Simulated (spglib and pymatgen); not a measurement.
Here is the system:

```xyz
7
Lattice="-2.1159 2.4328 9.6263 2.1159 -2.4328 9.6263 2.1159 2.4328 -9.6263" Properties=species:S:1:pos:R:3 pbc="T T T"
Sr     0.0000     2.4328     6.0713
Sr     2.1159     0.0000     3.5550
Sr     0.0000     0.0000     0.0000
Al     0.0000     0.0000     8.3442
Al     0.0000     0.0000    10.9083
Ge     2.1159     0.0000     6.9205
Ge     0.0000     2.4328     2.7057
```

What is the symmetry of this crystal? Give space group, standard cell and sites.

Orthorhombic, point group mmm, Pearson symbol oI14; the primitive cell holds 7 atoms. Sites, in one of the equivalent choices of origin:

Space group Immm (No. 71); a = 4.232 Å, b = 4.866 Å, c = 19.253 Å, α = 90.00°, β = 90.00°, γ = 90.00°

```tsv
atom	site	symmetry	x	y	z
Sr	4j	mm2	0.5000	0.0000	0.1846
Sr	2a	mmm	0.0000	0.0000	0.0000
Al	4i	mm2	0.0000	0.0000	0.4334
Ge	4j	mm2	0.0000	0.5000	0.1405
```

Coordinates from mp-10671 of the Materials Project (computed, not measured). (spglib and pymatgen; tolerance 0.01 Å.)
